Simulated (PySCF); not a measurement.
Gas-phase reaction: Br2 + 2 ClO ⇌ 2 BrCl + 2 O

Computed with PySCF (xtb for GFN2) and rigid-rotor harmonic-oscillator thermochemistry at 1 bar. † marks an energy on the PBE0/def2-TZVP geometry and frequencies; other levels use their own. 6-31G* has spherical d functions here. Open shells (unrestricted): ClO (multiplicity 2, electronic degeneracy 4), O (multiplicity 3, electronic degeneracy 9); the rest are closed-shell singlets. GFN2 has no spin-polarisation term. Spin-orbit splitting is ignored; it lowers the true energy and changes the entropy of ClO, O. B3LYP is the form with VWN-RPA correlation. Br: all electrons, no relativistic terms. The harmonic model lacks anharmonicity and excited electronic states, which grow with temperature; levels with a mode under 35 cm⁻¹ are left out.

ΔH° and ΔS° at 298 K: B3LYP/6-31G* 289 kJ, 104 J/K; BLYP/def2-TZVP† 371 kJ, 104 J/K; GFN2-xTB 866 kJ, 106 J/K; M06-2X/def2-TZVP† 284 kJ, 104 J/K.

Task: With the heat capacities included, give log10 K (1 bar) at 500, 600, 800, 1800, 2500 K from B3LYP/6-31G*, BLYP/def2-TZVP†, GFN2-xTB, M06-2X/def2-TZVP†.

Result: 
```
T (K)  B3LYP/6-31G*  BLYP/def2-TZVP†  GFN2-xTB  M06-2X/def2-TZVP†
-----  ------------  ---------------  --------  -----------------
500           -24.7            -33.2     -84.8              -24.2
600           -19.6            -26.7     -69.7              -19.2
800           -13.3            -18.5     -50.8              -12.9
1800           -2.5             -4.9     -19.1               -2.3
2500           -0.1             -1.8     -12.0                0.1
```
